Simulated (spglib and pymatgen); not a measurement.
Tm$_{2}$Te$_{5}$: a form to analyse

The cell below is in an arbitrary setting: basis, origin, orientation and order of atoms are not standard.

```
Tm2Te5
1.0
  -17.01711    11.28419     6.99814
  -18.41717    11.73352     2.86916
  -37.37045    19.10911    10.09847
Te Tm
10 4
Direct
  0.70044   0.30815   0.27141
  0.06985   0.93874   0.14082
  0.28400   0.72459   0.35497
  0.49222   0.51637   0.56319
  0.86230   0.14629   0.93327
  0.28445   0.72414   0.85542
  0.12214   0.88645   0.69311
  0.49222   0.51637   0.06319
  0.91459   0.09400   0.48556
  0.69999   0.30860   0.77096
  0.93530   0.07329   0.00627
  0.14457   0.86402   0.21554
  0.83987   0.16872   0.41084
  0.04914   0.95945   0.62011
```

Problem. Determine the space group and list the independent atoms.

Solution. Orthorhombic, point group mmm, Pearson symbol oS28; the primitive cell holds 14 atoms. Sites, in one of the equivalent choices of origin:

Space group Cmcm (No. 63); a = 4.3680 Å, b = 42.9474 Å, c = 4.3830 Å, α = β = γ = 90.00°

| atom | site | symmetry | x | y | z |
|---|---|---|---|---|---|
| Tm | 4c | m2m | 0.0000 | 0.0977 | 0.7500 |
| Tm | 4c | m2m | 0.0000 | 0.6931 | 0.2500 |
| Te | 4c | m2m | 0.0000 | 0.0418 | 0.2500 |
| Te | 4c | m2m | 0.0000 | 0.4578 | 0.2500 |
| Te | 4c | m2m | 0.0000 | 0.2500 | 0.2500 |
| Te | 4c | m2m | 0.0000 | 0.1724 | 0.7500 |
| Te | 4c | m2m | 0.0000 | 0.6201 | 0.2500 |

Structure: Materials Project mp-1104890, relaxed with DFT. (spglib and pymatgen; tolerance 0.01 Å.)
